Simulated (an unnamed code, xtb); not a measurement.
One start relaxed at several levels (xtb for GFN2-xTB, else the unnamed code in def2-TZVP; the unnamed code runs restricted): Ga2(CH3)2, start arrangement: one intended bridge.

```xyz
10

Ga    -0.7510    -1.8980    -1.4744
Ga     0.0030    -0.2997     0.2080
C      0.5876     0.1004     2.0642
H      0.5838    -0.8168     2.6539
H      1.5985     0.5154     2.0472
H     -0.0973     0.8231     2.5149
C     -0.4667     0.1932    -1.8192
H     -0.1684     1.1339    -1.3564
H      0.2003    -0.0290    -2.6521
H     -1.4896     0.2776    -2.1860
```
Charge 0, spin multiplicity 1.

The start has about Cs symmetry, which a relaxation tends to keep; saddle points are then followed down their imaginary modes, and whether a run stops on one can hang on numerical noise. Bonds are judged by distance (1.2 times the sum of covalent radii, 1.32 for bridging hydrogen, 1.5 where pieces are held stiffly; atoms across a flat four-ring of two O, N, S or halogen bridges, and doubly bridged s-block atoms, are not joined).

| level | first stationary point | lowering from it (kcal/mol) | final structure | point group | C–Ga bonds (Å) | Ga–Ga bonds (Å) | C–H bonds (Å) | lowest mode (cm⁻¹) | rough cost (core-s, shared machine) |
|---|---|---|---|---|---|---|---|---|---|
| GFN2-xTB | saddle of order 1 or more (84i, 19i cm⁻¹; values under 20i may be noise) | 0.7 | complex of CH3Ga + CH3Ga (closest contact Ga···Ga 3.2 Å) | C1 | 2.149 to 2.153 | - | 1.099 to 1.104 | 14i | - |
| PBE0-D3(BJ) | probably a shallow saddle point (47i cm⁻¹; another run reaches a lower structure with the same bonds) | 0.1 | three-dimensional, 9 bonds (2 C with 4 neighbours, 1 Ga with 1 neighbour, 1 Ga with 3 neighbours) [CH3][Ga]([CH3])[Ga] | C2 | 2.002 | 2.702 | 1.091 to 1.096 | 29 | 700 |

GFN2-xTB: Another start of this set ends 2.18 kcal/mol lower at this level (CH3Ga + CH3Ga, closest contact Ga···H 2.83 Å; C2h).
